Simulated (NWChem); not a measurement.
|  | SMILES | formula | geometry optimised at |
|---|---|---|---|
| A | C[O][Cd][NH2] | CH5CdNO | PBE0/def2-SVP |
| B | C[O][Zn][NH2] | CH5NOZn | PBE0/def2-SVP |
| C | CO[Te]N | CH5NOTe | PBE0/def2-SVP |
| D | [Ge]([F])([F])([F])[F] | GeF4 | PBE-D3(BJ)/def2-SVP |

Question: Rank by static isotropic polarisability, lowest first, as NWChem gives it at PBE0/def2-SVPD; def2 core potentials past Kr. Flexible species stand in one conformer each, which need not be the lowest.

Answer: D (27.6 bohr³), B (49.8 bohr³), A (57.8 bohr³), C (68.3 bohr³)
